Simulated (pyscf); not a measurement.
Optimised with ωB97X-D3(BJ)/def2-SVP in PySCF.

### Question
silanol (HO–SiH₃) + H₃Ge–Br → H₃Si–O–GeH₃ + hydrogen bromide (HBr)
Surface: singlet. Broken: H–O, Br–Ge. Formed: Ge–O, Br–H. Give ΔE‡ and ΔE from ωB97M-D3(BJ)/def2-TZVP, relative to the separated reactants.

### Answer
ΔE‡ = 0.87 eV, ΔE = +0.45 eV. Zero-point energy shifts the barrier by +0.04 eV. It is a four-centre exchange, with an imaginary mode of 93i cm⁻¹. On the reactant side the descent ends in a complex (not fully relaxed), 0.22 eV under the separated species and 1.07 eV under the saddle at ωB97X-D3(BJ)/def2-TZVP. On the product side the descent ends in a complex (not fully relaxed), 0.22 eV under the separated species and 0.56 eV under the saddle at ωB97X-D3(BJ)/def2-TZVP. This is the saddle that the search found; another between the same sides may lie lower. Elements up to Kr have no core potential and no relativistic terms here.
